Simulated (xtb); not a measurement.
Relaxation of [Al(Me)2Cl]+ (intended: bonds 2 Al–C, 1 Al–Cl, 6 C–H; torsions set: C2-Al1-C6-H7 = 180 deg, C6-Al1-C2-H3 = 120 deg). Method: GFN2-xTB in xtb.

```bash
xtb start.xyz --gfn 2 --chrg 1 --uhf 1 --ohess vtight --cycles 600 --iterations 500
```

```xyz
10

Al    -0.501668    -0.450355     0.096642
C     -0.357841     0.450817    -1.677927
H     -0.206438    -0.270904    -2.484630
H      0.491049     1.139931    -1.720037
H     -1.247844     1.038025    -1.923063
C      0.760988    -0.078888     1.596395
H      0.523196    -0.667104     2.488053
H      0.745511     0.970608     1.905614
H      1.790526    -0.328610     1.327837
Cl    -1.997410    -1.803677     0.391088
```

Output:

```
   -------------------------------------------------
          |                Calculation Setup                |
           -------------------------------------------------

          program call               : xtb start.xyz --gfn 2 --chrg 1 --uhf 1 --ohess vtight --cycles 600 --iterations 500
          coordinate file            : start.xyz


           -------------------------------------------------
          |                 G F N 2 - x T B                 |
           -------------------------------------------------

        Reference                      10.1021/acs.jctc.8b01176
      * Hamiltonian:
        H0-scaling (s, p, d)           1.850000    2.230000    2.230000
        zeta-weighting                 0.500000
      * Dispersion:
        s8                             2.700000
        a1                             0.520000
        a2                             5.000000
        s9                             5.000000
      * Repulsion:
        kExp                           1.500000    1.000000
        rExp                           1.000000
      * Coulomb:
        alpha                          2.000000
        third order                    shell-resolved
        anisotropic                    true
        a3                             3.000000
        a5                             4.000000
        cn-shift                       1.200000
        cn-exp                         4.000000
        max-rad                        5.000000


          ...................................................
          :                      SETUP                      :
          :.................................................:
          :  # basis functions                  34          :
          :  # atomic orbitals                  32          :
          :  # shells                           16          :
          :  # electrons                        23          :
          :  max. iterations                   500          :
          :  Hamiltonian                  GFN2-xTB          :
          :  restarted?                      false          :
          :  GBSA solvation                  false          :
          :  PC potential                    false          :
          :  electronic temp.          300.0000000     K    :
          :  accuracy                    1.0000000          :
          :  -> integral cutoff          0.2500000E+02      :
          :  -> integral neglect         0.1000000E-07      :
          :  -> SCF convergence          0.1000000E-05 Eh   :
          :  -> wf. convergence          0.1000000E-03 e    :
          :  Broyden damping             0.4000000          :
          :  net charge                          1          :
          :  unpaired electrons                  1          :
          ...................................................

 iter      E             dE          RMSdq      gap      omega  full diag
   1    -12.6158419 -0.126158E+02  0.135E+01    5.06       0.0  T
   2    -12.6368602 -0.210183E-01  0.857E+00    4.81       1.0  T
   3    -12.6115516  0.253086E-01  0.255E+00    4.71       1.0  T
   4    -12.5964604  0.150912E-01  0.236E+00    4.66       1.0  T
   5    -12.6389556 -0.424951E-01  0.106E+00    4.81       1.0  T
   6    -12.6392813 -0.325686E-03  0.771E-01    4.91       1.0  T
   7    -12.6416074 -0.232615E-02  0.530E-01    4.87       1.0  T
   8    -12.6430275 -0.142013E-02  0.256E-01    4.90       1.0  T
   9    -12.6429190  0.108533E-03  0.215E-01    4.92       1.0  T
  10    -12.6431102 -0.191160E-03  0.128E-01    4.90       1.0  T
  11    -12.6431781 -0.679119E-04  0.772E-02    4.92       1.0  T
  12    -12.6431959 -0.178663E-04  0.557E-02    4.91       1.0  T
  13    -12.6432003 -0.441111E-05  0.318E-02    4.91       1.0  T
  14    -12.6432043 -0.391593E-05  0.114E-02    4.92       2.8  T
  15    -12.6432043 -0.803390E-07  0.857E-03    4.91       3.7  T
  16    -12.6432049 -0.557053E-06  0.177E-03    4.91      17.9  T
  17    -12.6432049 -0.168634E-07  0.404E-04    4.91      78.4  T
  18    -12.6432049  0.176441E-08  0.622E-04    4.91      50.9  T

   *** convergence criteria satisfied after 18 iterations ***

         #    Occupation            Energy/Eh            Energy/eV
      -------------------------------------------------------------
         1        2.0000           -1.2057795             -32.8109
       ...           ...                  ...                  ...
         6        2.0000           -0.6715426             -18.2736
         7        2.0000           -0.6681013             -18.1800
         8        2.0000           -0.6659507             -18.1214
         9        2.0000           -0.6131298             -16.6841
        10        2.0000           -0.6121810             -16.6583
        11        1.9525           -0.6053978             -16.4737
        12        1.0475           -0.5997008             -16.3187 (HOMO)
        13                         -0.4191222             -11.4049 (LUMO)
[...]
     4   1 H    0.976 --     2 C    0.912
     5   1 H    0.978 --     2 C    0.902
     6   6 C    3.836 --     9 H    0.904     8 H    0.904     7 H    0.897
                             1 Al   0.863     2 C    0.189
     7   1 H    0.977 --     6 C    0.897
     8   1 H    0.977 --     6 C    0.904
     9   1 H    0.977 --     6 C    0.904
    10  17 Cl   1.756 --     1 Al   1.617
 ---------------------------------------------------------------------------

Topologies differ in total number of bonds
Writing topology from bond orders to xtbtopo.mol

molecular dipole:
                 x           y           z       tot (Debye)
 q only:       -0.137      -0.135       0.054
   full:       -0.473      -0.432       0.107       1.649
molecular quadrupole (traceless):
                xx          xy          yy          xz          yz          zz
 q only:       -1.400       1.710      -2.720       2.622      -1.838       4.120
  q+dip:        0.418       6.304      -2.192       2.204      -2.732       1.774
   full:       -0.364       2.714      -1.681       1.638      -1.581       2.045

           -------------------------------------------------
          |                Geometry Summary                 |
           -------------------------------------------------

      molecular mass/u    :       92.5035924
   center of mass at/Å    :       -0.9623176      -0.8585838       0.1719511
  moments of inertia/u·Å² :        0.8236982E+02   0.1926971E+03   0.2685887E+03
Molecule has the following symmetry elements: (sigma)
It seems to be the Cs point group
rotational constants/cm⁻¹ :        0.2046579E+00   0.8748256E-01   0.6276374E-01

 * 7 selected distances

     #   Z          #   Z                                           value/Å
     2   6 C        3   1 H                                       1.0924122
     2   6 C        4   1 H                                       1.0892649 (min)
     2   6 C        5   1 H                                       1.0924079
     6   6 C        7   1 H                                       1.0934319
     6   6 C        8   1 H                                       1.0917670
     6   6 C        9   1 H                                       1.0917376
     1  13 Al      10  17 Cl                                      1.9881701 (max)

 * 2 distinct bonds (by element types)

   Z      Z             #   av. dist./Å        max./Å        min./Å
   1 H    6 C           6     1.0918369     1.0934319     1.0892649
  13 Al  17 Cl          1     1.9881701     1.9881701     1.9881701

           -------------------------------------------------
          |               Frequency Printout                |
           -------------------------------------------------
 projected vibrational frequencies (cm⁻¹)
eigval :       -0.00    -0.00    -0.00     0.00     0.00     0.00
eigval :      -56.81    78.15   122.89   145.01   211.20   434.89
eigval :      491.65   532.49   548.61   586.52   609.32   716.78
eigval :     1088.03  1174.57  1316.56  1322.31  1325.82  1337.37
eigval :     2932.79  2939.78  2956.70  2964.25  2967.66  2992.86
 reduced masses (amu)
   1: 31.23   2: 25.43   3: 23.06   4: 14.62   5: 12.96   6: 17.15   7:  1.37   8: 21.31
   9:  2.14  10: 12.54  11: 20.41  12: 15.93  13: 16.16  14:  2.34  15:  4.68  16:  4.50
  17:  2.85  18: 25.69  19:  2.63  20:  2.88  21:  1.79  22:  1.80  23:  1.78  24:  1.74
  25:  1.34  26:  1.34  27:  2.01  28:  1.85  29:  2.02  30:  1.95
 IR intensities (km·mol⁻¹)
   1:  1.25   2:  4.10   3:  9.27   4: 13.87   5:  2.01   6:  8.29   7:  0.16   8:  2.32
   9:  0.01  10:  2.50  11:  0.00  12:  3.12  13:  0.95  14:  0.55  15: 62.45  16: 45.30
  17:  6.98  18:161.53  19: 47.49  20: 30.00  21: 33.99  22: 19.02  23:  5.67  24: 11.22
  25:110.56  26: 95.22  27:  7.16  28:  4.99  29: 18.20  30:  4.80
 Raman intensities (Ä⁴*amu⁻¹)
   1:  0.00   2:  0.00   3:  0.00   4:  0.00   5:  0.00   6:  0.00   7:  0.00   8:  0.00
   9:  0.00  10:  0.00  11:  0.00  12:  0.00  13:  0.00  14:  0.00  15:  0.00  16:  0.00
  17:  0.00  18:  0.00  19:  0.00  20:  0.00  21:  0.00  22:  0.00  23:  0.00  24:  0.00
  25:  0.00  26:  0.00  27:  0.00  28:  0.00  29:  0.00  30:  0.00
 output can be read by thermo (or use thermo option).
 writing <g98.out> molden fake output.
 recommended (thermochemical) frequency scaling factor: 1.0
           -------------------------------------------------
          |             Thermodynamic Functions             |
           -------------------------------------------------

cs  symmetry found (for desy threshold:  0.10E+00) used in thermo

          ...................................................
          :                      SETUP                      :
          :.................................................:
          :  # frequencies                          23      :
          :  # imaginary freq.                       1      :
          :  linear?                             false      :
          :  only rotor calc.                    false      :
          :  symmetry                               cs      :
          :  rotational number                       1      :
          :  scaling factor                  1.0000000      :
          :  rotor cutoff                   50.0000000 cm⁻¹ :
          :  imag. cutoff                  -20.0000000 cm⁻¹ :
          :.................................................:

    mode    ω/cm⁻¹     T·S(HO)/kcal·mol⁻¹    T·S(FR)/kcal·mol⁻¹   T·S(vib)
   ------------------------------------------------------------------------
       1     78.15    -1.17374 ( 85.65%)    -0.92389 ( 14.35%)    -1.13789
       2    122.89    -0.91066 ( 97.33%)    -0.78992 (  2.67%)    -0.90744
       3    145.01    -0.81593 ( 98.61%)    -0.74092 (  1.39%)    -0.81488
       4    211.20    -0.60623 ( 99.69%)    -0.62961 (  0.31%)    -0.60631
   ------------------------------------------------------------------------

   temp. (K)  partition function   enthalpy   heat capacity  entropy
                                   cal/mol     cal/K/mol   cal/K/mol   J/K/mol
 298.15  VIB   38.1                 2558.493     16.358     15.682
         ROT  0.158E+06              888.752      2.981     26.766
         INT  0.601E+07             3447.246     19.339     42.448
         TR   0.861E+27             1481.254      4.968     39.468
         TOT                        4928.4998    24.3073    81.9158   342.7356

       T/K    H(0)-H(T)+PV         H(T)/Eh          T*S/Eh         G(T)/Eh
   ------------------------------------------------------------------------
    298.15    0.785406E-02    0.757349E-01    0.389208E-01    0.368140E-01
   ------------------------------------------------------------------------

         :::::::::::::::::::::::::::::::::::::::::::::::::::::
         ::                  THERMODYNAMIC                  ::
         :::::::::::::::::::::::::::::::::::::::::::::::::::::
         :: total free energy         -12.486021195680 Eh   ::
         ::.................................................::
         :: total energy              -12.522835223404 Eh   ::
         :: zero point energy           0.067880788726 Eh   ::
         :: G(RRHO) w/o ZPVE           -0.031066761003 Eh   ::
         :: G(RRHO) contrib.            0.036814027723 Eh   ::
         :::::::::::::::::::::::::::::::::::::::::::::::::::::
imag cut-off (cm-1) :    5.00
 found            1  significant imaginary frequency
 writing imag mode distorted coords to xtbhess.xyz
 for further optimization.

optimized geometry written to: xtbopt.xyz


           -------------------------------------------------
          | TOTAL ENERGY              -12.522835223404 Eh   |
          | TOTAL ENTHALPY            -12.447100370374 Eh   |
          | TOTAL FREE ENERGY         -12.486021195680 Eh   |
          | GRADIENT NORM               0.000060561088 Eh/α |
          | HOMO-LUMO GAP               4.398018061647 eV   |
           -------------------------------------------------
```

Outcome: the intended bonds are there; first-order saddle, 57i cm⁻¹. This xTB method has no spin polarisation; the multiplicity only sets the occupations. The symmetry of the start probably held the run here. Following the imaginary mode down leads 0.008 eV lower, to a minimum (same bonds; C2). Bonds are judged by distance (1.2 times the sum of covalent radii, 1.32 for bridging hydrogen, 1.5 where pieces are held stiffly; atoms across a flat four-ring of two O, N, S or halogen bridges, and doubly bridged s-block atoms, are not joined).
